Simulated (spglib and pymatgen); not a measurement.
Space group Pmmm (No. 47); a = 3.901 Å, b = 4.014 Å, c = 8.083 Å, α = 90.00°, β = 90.00°, γ = 90.00°

| atom | site | symmetry | x | y | z |
|---|---|---|---|---|---|
| Ti | 2r | mm2 | 0.0000 | 0.5000 | 0.2651 |
| Ti | 1f | mmm | 0.5000 | 0.5000 | 0.0000 |
| Al | 1a | mmm | 0.0000 | 0.0000 | 0.0000 |
| Al | 1c | mmm | 0.0000 | 0.0000 | 0.5000 |
| Al | 1h | mmm | 0.5000 | 0.5000 | 0.5000 |
| Al | 2s | mm2 | 0.5000 | 0.0000 | 0.2422 |

Q: Describe the stacking of atomic layers parallel to (011) and the surface mesh of an ideal cut.

A: Surface mesh 3.901 Å × 9.025 Å, angle 90.0°, area 35.21 Å². The stacking repeats (up to a lateral shift) every 3.595 Å. Layers (atoms within 0.1 Å grouped), per mesh:

```
layer  height (Å)  atoms  gap to next (Å)
-----  ----------  -----  ---------------
1            0.01  Al Ti             0.86
2            0.87    Al2             0.86
3            1.73  Ti Al             0.94
4            2.67  Al Ti             0.94
```

Structure: Materials Project mp-1217092, relaxed with DFT. Analysis: spglib and pymatgen, 0.01 Å.
